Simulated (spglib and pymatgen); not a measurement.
CeSiO4: a form to analyse

```cif
data_Ce4O16Si4
_chemical_formula_sum 'Ce4 Si4 O16'
_space_group_name_H-M_alt 'I41/amd :1'
_space_group_IT_number 141
_space_group_name_Hall 'I 4bw 2bw -1bw'
_cell_length_a 7.05419
_cell_length_b 7.05419
_cell_length_c 6.27812
_cell_angle_alpha 90.000
_cell_angle_beta 90.000
_cell_angle_gamma 90.000
loop_
_atom_site_label
_atom_site_type_symbol
_atom_site_symmetry_multiplicity
_atom_site_Wyckoff_symbol
_atom_site_fract_x
_atom_site_fract_y
_atom_site_fract_z
_atom_site_occupancy
Ce1 Ce 4 b 0.00000 0.00000 0.50000 1
Si1 Si 4 a 0.00000 0.00000 0.00000 1
O1 O 16 h 0.17878 0.00000 0.16918 1
```

Question: Compute the powder pattern for neutron radiation (λ = 1.5401 Å).

Answer: Simulated powder pattern, neutron, λ = 1.5401 Å (kinematic, ideal powder, no thermal factors, coherent scattering alone; the 30 strongest lines at most, above 1 %, up to 2θ = 90°):

| 2θ (°) | I/Imax (%) | hkl |
|---|---|---|
| 18.90 | 2.0 | (101) |
| 25.22 | 76 | (200) |
| 31.71 | 44 | (211) |
| 33.70 | 6.7 | (112) |
| 35.97 | 6.7 | (220) |
| 38.34 | 100 | (202) |
| 40.94 | 73 | (301) |
| 45.14 | 45 | (103) |
| 48.69 | 45 | (321) |
| 50.11 | 74 | (312) |
| 51.78 | 38 | (400) |
| 55.61 | 10 | (411) |
| 60.11 | 26 | (402) |
| 63.21 | 74 | (332) |
| 64.96 | 8.1 | (204) |
| 65.20 | 51 | (323) |
| 66.23 | 5.1 | (422) |
| 68.03 | 39 | (431)+(501) |
| 70.86 | 35 | (224) |
| 73.73 | 59 | (314) |
| 73.81 | 29 | (521) |
| 77.06 | 13 | (105) |
| 81.84 | 59 | (600) |
| 82.11 | 3.0 | (404) |
| 82.34 | 48 | (503)+(433) |
| 82.61 | 18 | (215) |
| 86.02 | 24 | (532) |
| 87.32 | 17 | (620) |
| 87.60 | 41 | (424) |
| 88.09 | 19 | (305) |

Coordinates from mp-10523 of the Materials Project (computed, not measured). Analysis: spglib and pymatgen, 0.01 Å.
